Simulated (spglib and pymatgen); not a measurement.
Space group I4/mcm (No. 140); a = b = 12.138 Å, c = 6.125 Å, α = β = γ = 90.00°

```json
[
 {"atom": "Ho", "site": "16k", "symmetry": "m..", "x": "0.0809", "y": "0.2187", "z": "0.0000"},
 {"atom": "Ho", "site": "4b", "symmetry": "-42m", "x": "0.0000", "y": "0.5000", "z": "0.2500"},
 {"atom": "In", "site": "8h", "symmetry": "m.2m", "x": "0.3374", "y": "0.1626", "z": "0.0000"},
 {"atom": "In", "site": "4a", "symmetry": "422", "x": "0.0000", "y": "0.0000", "z": "0.2500"}
]
```

Question: Expand the sites to the full conventional cell.

Answer: 32 atoms, in fractional coordinates:

```tsv
atom	x	y	z
Ho	0.0809	0.2187	0.0000
Ho	0.0809	0.7813	0.5000
Ho	0.2187	0.0809	0.5000
Ho	0.2187	0.9191	0.0000
Ho	0.2813	0.4191	0.0000
Ho	0.2813	0.5809	0.5000
Ho	0.4191	0.2813	0.5000
Ho	0.4191	0.7187	0.0000
Ho	0.5809	0.2813	0.0000
Ho	0.5809	0.7187	0.5000
Ho	0.7187	0.4191	0.5000
Ho	0.7187	0.5809	0.0000
Ho	0.7813	0.0809	0.0000
Ho	0.7813	0.9191	0.5000
Ho	0.9191	0.2187	0.5000
Ho	0.9191	0.7813	0.0000
Ho	0.0000	0.5000	0.2500
Ho	0.0000	0.5000	0.7500
Ho	0.5000	0.0000	0.2500
Ho	0.5000	0.0000	0.7500
In	0.1626	0.3374	0.5000
In	0.1626	0.6626	0.0000
In	0.3374	0.1626	0.0000
In	0.3374	0.8374	0.5000
In	0.6626	0.1626	0.5000
In	0.6626	0.8374	0.0000
In	0.8374	0.3374	0.0000
In	0.8374	0.6626	0.5000
In	0.0000	0.0000	0.2500
In	0.0000	0.0000	0.7500
In	0.5000	0.5000	0.2500
In	0.5000	0.5000	0.7500
```

Coordinates from mp-1189750 of the Materials Project (computed, not measured). Worked out with spglib and pymatgen to 0.01 Å.
